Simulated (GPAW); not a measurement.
# 1T-CdClI monolayer: simulated STM images

Wanted: filled- and empty-state images of 1T-CdClI monolayer, with its work function.

Main program and level: GPAW 26.7.0; GPAW, PAW setups; layer in a repeated cell with vacuum, relaxation of atoms and in-plane cell, in the first sound run; inputs show where later runs differ.

### Step 1. Starting point

The cell holds 3 atoms: 1 I, 1 Cd and 1 Cl. Its edges and angles: a = 4.120 Å, b = 4.120 Å, c = 16.329 Å, α = 90.0°, β = 90.0°, γ = 120.0°. Vacuum lies along c.

### Step 2. Relaxing the atoms

Forces are removed first; all later runs use this geometry.

run.py

```python
import json
import numpy as np
from ase import Atoms
from ase.filters import FrechetCellFilter
from ase.optimize import BFGS
from gpaw import GPAW, PW

slab = Atoms(
    ['I', 'Cd', 'Cl'],
    positions=[
        [2.06000, 1.18934, 7.00000],
        [0.00000, 0.00000, 8.43497],
        [-0.00000, 2.37868, 9.32940]],
    cell=[[4.12, 0.0, 0.0], [-2.06, 3.56802, 0.0], [0.0, 0.0, 16.3294]],
    pbc=[True, True, True])

slab.calc = GPAW(mode=PW(600), xc='PBE', kpts={'size': (9, 9, 1), 'gamma': True},
                 occupations={'name': 'fermi-dirac', 'width': 0.05}, nbands='160%',
                 convergence={'density': 1e-05}, maxiter=200,
                 symmetry={'tolerance': 1e-3}, txt='slab.txt')
result = {}
# The in-plane cell is free; stress needs a cell that repeats along all three vectors
path = []
opt = BFGS(FrechetCellFilter(slab, mask=[1, 1, 0, 0, 0, 1]), maxstep=0.2)
opt.attach(lambda: path.append((slab.get_potential_energy(), slab.positions.tolist(), slab.get_forces().tolist())))
result['relaxed'] = bool(opt.run(fmax=0.02, steps=45))
result['path'] = path
result['cell'] = slab.cell.tolist()
print('in-plane lattice', slab.cell.cellpar().round(4)[[0, 1, 5]])
energy = slab.get_potential_energy()
fermi = slab.calc.get_fermi_level()
v = slab.calc.get_electrostatic_potential().mean((0, 1)) - fermi
n = slab.calc.get_pseudo_density().mean((0, 1))
L = slab.cell[2, 2]
z = np.arange(len(v)) * L / len(v)
low, high = slab.positions[:, 2].min(), slab.positions[:, 2].max()
below, above = np.interp([low - 4.8, high + 4.8], z, v)
slopes = [np.interp(x, z, np.gradient(v, z)) for x in (low - 4.8, high + 4.8)]
eps = np.array([[slab.calc.get_eigenvalues(k, s) for k in range(len(slab.calc.get_ibz_k_points()))]
                for s in range(slab.calc.get_number_of_spins())]) - fermi
top, bottom = eps[eps < 0].max(), eps[eps > 0].min()
dipole = slab.get_dipole_moment()[2]
print(f'energy {energy:.4f} eV, Fermi level {fermi:.4f} eV, dipole {dipole:.5f} e A')
print(f'potential 4.8 A off the faces, from the Fermi level: lower {below:.4f} eV, upper {above:.4f} eV')
print(f'slope of the potential there: lower {slopes[0]:.5f}, upper {slopes[1]:.5f} eV/A')
print(f'nearest levels on the mesh: {top:.4f} and {bottom:.4f} eV')
print('magnetic moment', round(slab.get_magnetic_moment(), 3))
result.update(energy=energy, fermi=fermi, dipole=dipole, below=below, above=above, slopes=slopes, edges=[top, bottom],
              z=z.tolist(), v=v.tolist(), n=n.tolist(), positions=slab.positions.tolist(),
              forces=slab.get_forces(apply_constraint=False).tolist(), moments=slab.get_magnetic_moments().tolist())
json.dump(result, open('result.json', 'w'))
```

Run with:

```sh
$ OMP_NUM_THREADS=1 OPENBLAS_NUM_THREADS=1 python run.py
```

The program printed:

```text
Step          Energy          fmax
BFGS:    0       -5.689992        2.678791
BFGS:    1       -5.990867        2.072730
BFGS:    2       -6.498631        0.840285
BFGS:    3       -6.549211        0.513116
BFGS:    4       -6.563328        0.364867
BFGS:    5       -6.576321        0.442582
BFGS:    6       -6.601051        0.486862
BFGS:    7       -6.626424        0.405553
BFGS:    8       -6.644665        0.351484
BFGS:    9       -6.653068        0.360486
BFGS:   10       -6.657192        0.290635
BFGS:   11       -6.662560        0.197945
BFGS:   12       -6.666233        0.082518
BFGS:   13       -6.667225        0.022227
BFGS:   14       -6.667316        0.002775
in-plane lattice [  4.1362   4.1362 120.    ]
energy -6.6673 eV, Fermi level -1.6415 eV, dipole -0.05551 e A
potential 4.8 A off the faces, from the Fermi level: lower 5.0124 eV, upper 5.1621 eV
slope of the potential there: lower -0.04168, upper -0.04154 eV/A
nearest levels on the mesh: -1.2978 and 1.1188 eV
magnetic moment 0.0
```

It took 5.9 min on 1 thread of Intel Xeon Platinum 8488C (Sapphire Rapids), shared host; peak memory 0.4 GiB.

Numbers from this step:

* dipole along the normal: -0.05551 e·Å
* levels nearest the Fermi level on the mesh: -1.298, 1.119 eV from the Fermi level

The electrostatic potential energy of an electron (without an applied field's), less the Fermi level, planar mean by z:

| z (Å) | electrostatic potential energy of an electron (without an applied field's), less the Fermi level, planar mean (eV) |
| --- | --- |
| 0.0 | 5.09 |
| 0.5 | 5.07 |
| 1.0 | 5.05 |
| 1.5 | 5.03 |
| 2.0 | 5.00 |
| 2.5 | 4.98 |
| 3.0 | 4.96 |
| 3.5 | 4.94 |
| 4.0 | 4.90 |
| 4.5 | 4.80 |
| 5.0 | 4.44 |
| 5.5 | 2.91 |
| 6.0 | -2.96 |
| 6.5 | -13.9 |
| 7.0 | -9.08 |
| 7.5 | -2.05 |
| 8.0 | -5.80 |
| 8.5 | -9.80 |
| 9.0 | -3.98 |
| 9.5 | -7.59 |
| 10.0 | -5.89 |
| 10.5 | 2.72 |
| 11.0 | 4.81 |
| 11.5 | 5.19 |
| 12.0 | 5.25 |
| 12.5 | 5.24 |
| 13.0 | 5.23 |
| 13.5 | 5.21 |
| 14.0 | 5.18 |
| 14.5 | 5.16 |
| 15.0 | 5.14 |
| 15.5 | 5.12 |
| 16.0 | 5.10 |

Pseudo valence density, planar mean against z:

z (Å), pseudo valence density, planar mean (e/Å³) and a bar:
```
        3      0.000 
        4      0.001 
        5      0.022 #
        6      0.238 ################
        7      0.271 ##################
        8      0.446 ##############################
        9      0.382 ##########################
       10      0.319 #####################
       11      0.031 ##
       12      0.001 
       13      0.000
```

The relaxation lowered the energy of the cell by 0.977 eV (energies extrapolated to zero smearing; the optimiser's log prints free energies). The largest force left on a free atom is 0.0028 eV/Å.

### Step 3. The slab's potential

The work function is the vacuum plateau of the electrostatic potential less the Fermi level; a dipole layer lets the two faces have plateaus of their own.

This step: GPAW, PAW setups; slab in vacuum (GPAW 26.7.0).

The cell differs from the one that the last finished run ended in (c 16.329 → 17.130 Å).

run.py

```python
import json
import numpy as np
from ase import Atoms
from ase.dft.stm import STM
from gpaw import GPAW, PW

slab = Atoms(
    ['I', 'Cd', 'Cl'],
    positions=[
        [2.06808, 1.19400, 7.00000],
        [0.00000, 0.00000, 8.78542],
        [0.00000, 2.38801, 10.12952]],
    cell=[[4.13616, -0.0, 0.0], [-2.06808, 3.58201, 0.0], [0.0, 0.0, 17.1295]],
    pbc=[True, True, False])

slab.calc = GPAW(mode=PW(400), xc='PBE', kpts={'size': (9, 9, 1), 'gamma': True},
                 occupations={'name': 'fermi-dirac', 'width': 0.05}, nbands='160%',
                 convergence={'density': 1e-05}, maxiter=200,
                 poissonsolver={'dipolelayer': 'xy'},
                 symmetry={'tolerance': 1e-3}, txt='slab.txt')
result = {}
energy = slab.get_potential_energy()
fermi = slab.calc.get_fermi_level()
v = slab.calc.get_electrostatic_potential().mean((0, 1)) - fermi
n = slab.calc.get_pseudo_density().mean((0, 1))
L = slab.cell[2, 2]
z = np.arange(len(v)) * L / len(v)
low, high = slab.positions[:, 2].min(), slab.positions[:, 2].max()
below, above = np.interp([low - 4.8, high + 4.8], z, v)
slopes = [np.interp(x, z, np.gradient(v, z)) for x in (low - 4.8, high + 4.8)]
eps = np.array([[slab.calc.get_eigenvalues(k, s) for k in range(len(slab.calc.get_ibz_k_points()))]
                for s in range(slab.calc.get_number_of_spins())]) - fermi
top, bottom = eps[eps < 0].max(), eps[eps > 0].min()
dipole = slab.get_dipole_moment()[2]
print(f'energy {energy:.4f} eV, Fermi level {fermi:.4f} eV, dipole {dipole:.5f} e A')
print(f'potential 4.8 A off the faces, from the Fermi level: lower {below:.4f} eV, upper {above:.4f} eV')
print(f'slope of the potential there: lower {slopes[0]:.5f}, upper {slopes[1]:.5f} eV/A')
print(f'nearest levels on the mesh: {top:.4f} and {bottom:.4f} eV')
print('magnetic moment', round(slab.get_magnetic_moment(), 3))
result.update(energy=energy, fermi=fermi, dipole=dipole, below=below, above=above, slopes=slopes, edges=[top, bottom],
              z=z.tolist(), v=v.tolist(), n=n.tolist(), positions=slab.positions.tolist(),
              forces=slab.get_forces(apply_constraint=False).tolist(), moments=slab.get_magnetic_moments().tolist())

# Images need the states of the whole zone, up to time reversal
slab.calc = slab.calc.fixed_density(symmetry={'point_group': False}, txt='states.txt', nbands='280%',
                                    convergence={'bands': 'CBM+2.3'})
stm = STM(slab)
result['stm'] = []
for bias in [-1.5, 2.0]:
    height = high + 4.0
    current = stm.get_averaged_current(bias, height)
    x, y, h = stm.scan(bias, current)
    i, f = divmod(height / L * stm.ldos.shape[2], 1)
    I = abs((1 - f) * stm.ldos[:, :, int(i)] + f * stm.ldos[:, :, int(i) + 1])
    print(f'bias {bias} V: mean current at 4.0 A {current:.4e}, corrugation {np.ptp(h):.4f} A')
    result['stm'].append(dict(bias=bias, current=current, h=(h - high).tolist(), I=I.tolist()))
json.dump(result, open('result.json', 'w'))
```

The program printed:

```text
energy -6.5331 eV, Fermi level -1.7605 eV, dipole -0.03977 e A
potential 4.8 A off the faces, from the Fermi level: lower 4.8054 eV, upper 5.2923 eV
slope of the potential there: lower -0.00014, upper 0.00005 eV/A
nearest levels on the mesh: -1.3547 and 1.0695 eV
magnetic moment 0.0
bias -1.5 V: mean current at 4.0 A 1.1877e-10, corrugation 16.8517 A
bias 2.0 V: mean current at 4.0 A 5.1126e-06, corrugation 0.1137 A
```

Wall time 49 s (1 thread); peak memory 0.4 GiB.

This step gave:

```yaml
dipole_along_the_normal: -0.03977 e·Å
levels_nearest_the_fermi_level_on_the_mesh: -1.355, 1.070 eV from the Fermi level
upper_work_function: 5.292 eV
lower_work_function: 4.805 eV
corrugation_2: 0.1137 Å
upper_ionisation_energy: 6.647 eV
```

Table of electrostatic potential energy of an electron (without an applied field's), less the Fermi level, planar mean by z:

| z (Å) | electrostatic potential energy of an electron (without an applied field's), less the Fermi level, planar mean (eV) |
| --- | --- |
| 0.0 | 5.05 |
| 0.5 | 4.81 |
| 1.0 | 4.81 |
| 1.5 | 4.81 |
| 2.0 | 4.81 |
| 2.5 | 4.81 |
| 3.0 | 4.81 |
| 3.5 | 4.80 |
| 4.0 | 4.80 |
| 4.5 | 4.77 |
| 5.0 | 4.66 |
| 5.5 | 4.17 |
| 6.0 | 2.07 |
| 6.5 | -5.53 |
| 7.0 | -14.7 |
| 7.5 | -6.63 |
| 8.0 | -2.10 |
| 8.5 | -7.63 |
| 9.0 | -8.74 |
| 9.5 | -3.64 |
| 10.0 | -9.36 |
| 10.5 | -3.14 |
| 11.0 | 3.52 |
| 11.5 | 4.96 |
| 12.0 | 5.23 |
| 12.5 | 5.28 |
| 13.0 | 5.29 |
| 13.5 | 5.29 |
| 14.0 | 5.29 |
| 14.5 | 5.29 |
| 15.0 | 5.29 |
| 15.5 | 5.29 |
| 16.0 | 5.29 |
| 16.5 | 5.29 |
| 17.0 | 5.14 |

The pseudo valence density, planar mean by z:

z (Å), pseudo valence density, planar mean (e/Å³) and a bar from the least value:
```
     0.00      0.000 
     0.43      0.000 
     0.86      0.000 
     1.28      0.000 
     1.93      0.000 
     2.36      0.000 
     2.78      0.000 
     3.21      0.000 
     3.64      0.000 
     4.07      0.000 
     4.50      0.002 
     4.92      0.006 
     5.57      0.037 #
     6.00      0.117 ####
     6.42      0.251 #########
     6.85      0.157 ######
     7.28      0.233 #########
     7.71      0.280 ##########
     8.14      0.290 ###########
     8.78      0.819 ##############################
     9.21      0.465 #################
     9.64      0.373 ##############
    10.06      0.321 ############
    10.49      0.308 ###########
    10.92      0.132 #####
    11.35      0.034 #
    11.99      0.004 
    12.42      0.001 
    12.85      0.000 
    13.28      0.000 
    13.70      0.000 
    14.13      0.000 
    14.56      0.000 
    14.99      0.000 
    15.63      0.000 
    16.06      0.000 
    16.49      0.000 
    16.92      0.000
```

Tip height over the top atom over a1 and a2. Sample bias 2 V, constant current at the mean current 4.0 Å over the top atom.

Values in Å, 12 rows by 16 columns, each cell a mean:
```
3.96 3.97 3.98 3.99 4.01 4.02 4.03 4.03 4.03 4.02 4.01 4.00 3.99 3.97 3.96 3.96
3.97 3.98 3.99 4.01 4.03 4.04 4.05 4.05 4.04 4.03 4.02 4.00 3.99 3.97 3.97 3.97
3.99 4.00 4.02 4.03 4.05 4.06 4.06 4.06 4.05 4.04 4.02 4.00 3.99 3.98 3.97 3.97
4.00 4.02 4.04 4.05 4.06 4.07 4.07 4.06 4.05 4.03 4.01 4.00 3.99 3.98 3.98 3.99
4.01 4.03 4.04 4.06 4.06 4.07 4.06 4.05 4.03 4.02 4.00 3.99 3.99 3.99 3.99 4.00
4.01 4.03 4.04 4.05 4.06 4.05 4.05 4.03 4.01 4.00 3.99 3.99 3.99 3.99 3.99 4.00
4.01 4.02 4.03 4.04 4.04 4.03 4.02 4.01 4.00 3.99 3.99 3.98 3.98 3.99 3.99 4.00
4.00 4.01 4.01 4.01 4.01 4.01 4.00 4.00 3.99 3.99 3.98 3.98 3.98 3.99 3.99 4.00
3.99 3.99 3.99 3.99 3.99 3.99 3.99 3.99 3.99 3.98 3.98 3.98 3.99 3.99 3.99 3.99
3.97 3.97 3.97 3.97 3.98 3.98 3.99 3.99 3.99 3.99 3.99 3.99 3.99 3.98 3.98 3.98
3.96 3.96 3.97 3.97 3.98 3.99 3.99 3.99 4.00 4.00 3.99 3.99 3.99 3.98 3.97 3.97
3.96 3.96 3.97 3.97 3.99 4.00 4.00 4.01 4.01 4.01 4.00 4.00 3.99 3.97 3.97 3.96
```
Columns: a1 from 0 to 0.95; rows upwards: a2 from 0 to 0.95.

Local density of states summed over the bias window over a1 and a2. Sample bias 2 V, constant height 4.0 Å over the top atom.

Ten even steps from '_' (4.59 × 1e-6 arbitrary) to '@' (5.77 × 1e-6 arbitrary):
```
____..::--==++++********++++==--::..____
....::--==++****######****++==--::....__
..::--==++**##%%%%%%%%##**++==--::......
::--==++**##%%@@@@@@%%##**++==--::......
--==++**##@@@@@@@@@@@@##**++==--::....::
==++**##%%@@@@@@@@@@%%##**++==--::::::--
==++**%%@@@@@@@@@@@@%%**++==----::::----
++**##%%@@@@@@@@@@%%##**++==----------==
++**##%%@@@@@@@@%%##**++==------------==
++**##%%%%@@%%%%##**++==------::------==
++****########****++====----::::----====
++++**********++++==------::::::------==
==++++++++++++====------::....::------==
==============--------::::..::::--------
--------------------::::::::::::--------
::::::::::::::::------------------::::::
............::::----------------::::....
..__........::--------==--------::......
______....::----============----::....__
____....::--====++++++++++====--::....__
```
Columns: a1 from 0 to 0.95; rows upwards: a2 from 0 to 0.95.

The layer is gapped, so the Fermi level lies somewhere inside the gap, set by smearing and numerics, and these work functions are no property of the material; the band edges below the vacuum level are. The potential is flat to 1.4e-4 eV/Å where it is read, so the vacuum is wide enough. At -1.5 V the search found no usable constant-current contour near the set height, so the printed corrugation is no image; it is left out.

### Step 4. A changed run

One more run, with changed settings.

run.py: that of step 3 with these lines changed.

```diff
@@ -3,4 +3,3 @@
 from ase import Atoms
-from ase.dft.stm import STM
-from gpaw import GPAW, PW
+from gpaw import GPAW
 
@@ -15,5 +14,5 @@
 
-slab.calc = GPAW(mode=PW(400), xc='PBE', kpts={'size': (9, 9, 1), 'gamma': True},
+slab.calc = GPAW(mode='fd', h=0.4, xc='PBE', kpts={'size': (9, 9, 1), 'gamma': True},
                  occupations={'name': 'fermi-dirac', 'width': 0.05}, nbands='160%',
-                 convergence={'density': 1e-05}, maxiter=200,
+                 convergence={'density': 1e-05}, maxiter=75,
                  poissonsolver={'dipolelayer': 'xy'},
@@ -42,16 +41,2 @@
               forces=slab.get_forces(apply_constraint=False).tolist(), moments=slab.get_magnetic_moments().tolist())
-
-# Images need the states of the whole zone, up to time reversal
-slab.calc = slab.calc.fixed_density(symmetry={'point_group': False}, txt='states.txt', nbands='280%',
-                                    convergence={'bands': 'CBM+2.3'})
-stm = STM(slab)
-result['stm'] = []
-for bias in [-1.5, 2.0]:
-    height = high + 4.0
-    current = stm.get_averaged_current(bias, height)
-    x, y, h = stm.scan(bias, current)
-    i, f = divmod(height / L * stm.ldos.shape[2], 1)
-    I = abs((1 - f) * stm.ldos[:, :, int(i)] + f * stm.ldos[:, :, int(i) + 1])
-    print(f'bias {bias} V: mean current at 4.0 A {current:.4e}, corrugation {np.ptp(h):.4f} A')
-    result['stm'].append(dict(bias=bias, current=current, h=(h - high).tolist(), I=I.tolist()))
 json.dump(result, open('result.json', 'w'))
```

The program printed:

```text
energy -3.6863 eV, Fermi level -5.1190 eV, dipole -0.04811 e A
potential 4.8 A off the faces, from the Fermi level: lower 4.8248 eV, upper 5.4131 eV
slope of the potential there: lower -0.00010, upper 0.00002 eV/A
nearest levels on the mesh: -1.3463 and 1.0951 eV
magnetic moment 0.0
```

Wall time 7.4 s (1 thread); peak memory 0.14 GiB.

The run finished. A setting was moved off its sound value on purpose, so it serves as a test and not as the result.

The fault put into the input: a grid far too coarse (mode = "fd" and h = 0.4).

Side by side:

| quantity | this run | sound run | difference |
| --- | --- | --- | --- |
| dipole along the normal (e·Å) | -0.048113 | -0.039771 | -0.00834 |
| upper work function (eV) | 5.4131 | 5.2923 | 0.121 |
| lower work function (eV) | 4.8248 | 4.8054 | 0.0194 |
| upper ionisation energy (eV) | 6.7594 | 6.6471 | 0.112 |

The two runs differ clearly in the dipole along the normal: -0.0481 e·Å against -0.0398 e·Å.

### Step 5. What came out

```
work function, upper and lower face (Fermi level placed in the gap by the smearing) : 5.292 and 4.805 eV
ionisation energy from the upper face (highest filled level on the mesh)            : 6.65 eV
electron affinity from the upper face (lowest empty Kohn-Sham level on the mesh)    : 4.22 eV
dipole along the normal                                                             : -0.0398 e Å
corrugation at 2 V                                                                  : 0.114 Å
```

At 2 V the tip height varies by 0.11 Å over the cell. Negative sample bias images filled states, positive bias empty ones. The two faces differ by 0.49 eV, the step that the slab's dipole makes (e p/(ε0 A) gives 0.49 eV), so the dipole layer is needed. The levels nearest the Fermi level on the mesh lie 2.42 eV apart, so the slab is gapped there: the smearing puts the Fermi level inside the gap, and from either face the ionisation energy is the work function plus 1.4 eV. Both are Kohn-Sham levels on the mesh, and semilocal gaps are too small, so the affinity tends to come out too large and the ionisation energy too small. The images are of Tersoff-Hamann type: an s-wave tip, no tip-sample forces, heights closer than in a microscope. With elements this heavy, spin-orbit coupling can move band edges by tenths of an eV. The relaxation of atoms and cell ran in a fully periodic cell without the dipole layer, so the atoms of this polar layer felt a small spurious field. Biases count from a Fermi level whose place in the gap is arbitrary, so only their reach past the band edges has a meaning. The layer's cell and atoms come from the relaxation; spin-orbit coupling and temperature are left out.

[Logs are printed without paths, hosts, clocks, repeated set-up lines and the standing remarks that a program may print on its own settings, such as how far it seeks lower states.]

[Hosts, paths, dates, database ids (printed as entryN), source tags and the programs' standing remarks are cut or masked in the printed files.]
